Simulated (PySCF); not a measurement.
Gas-phase reaction: 2 SbH3 + 3 Br2 = 2 SbBr3 + 3 H2

Computed with PySCF (xtb for GFN2) and rigid-rotor harmonic-oscillator thermochemistry at 1 bar. † marks an energy on the PBE0/def2-TZVP geometry and frequencies; other levels use their own. MP2 freezes the core. All species are closed-shell singlets. Sb: scalar-relativistic def2 core potential, no spin-orbit coupling. Br: all electrons, no relativistic terms. MP2 isn't extrapolated to the basis-set limit; its ΔH°(298 K) is -744.8 kJ in def2-SVP and -780.2 kJ in def2-TZVPP. The harmonic model lacks anharmonicity and excited electronic states, which grow with temperature; levels with a mode under 35 cm⁻¹ are left out. Soft modes under 120 cm⁻¹ make the harmonic entropy rough for SbBr3.

ΔH° and ΔS° at 298 K: BLYP/def2-TZVP† -704 kJ, -60 J/K; GFN2-xTB -721 kJ, -47 J/K; M06-2X/def2-TZVP† -791 kJ, -60 J/K; MP2/def2-TZVPP† -780 kJ, -60 J/K; PBE/def2-TZVP† -720 kJ, -60 J/K; PBE0/def2-QZVP† -720 kJ, -60 J/K.

With the heat capacities included, give log10 K (1 bar) at 500, 1200, 1600, 1800, 2000 K from BLYP/def2-TZVP†, GFN2-xTB, M06-2X/def2-TZVP†, MP2/def2-TZVPP†, PBE/def2-TZVP†, PBE0/def2-QZVP†.


| T (K) | BLYP/def2-TZVP† | GFN2-xTB | M06-2X/def2-TZVP† | MP2/def2-TZVPP† | PBE/def2-TZVP† | PBE0/def2-QZVP† |
|---|---|---|---|---|---|---|
| 500 | 70.8 | 73.1 | 79.8 | 78.7 | 72.4 | 72.4 |
| 1200 | 28.8 | 30.0 | 32.5 | 32.1 | 29.5 | 29.4 |
| 1600 | 21.3 | 22.3 | 24.1 | 23.8 | 21.8 | 21.8 |
| 1800 | 18.8 | 19.8 | 21.3 | 21.0 | 19.3 | 19.3 |
| 2000 | 16.8 | 17.7 | 19.1 | 18.8 | 17.2 | 17.2 |
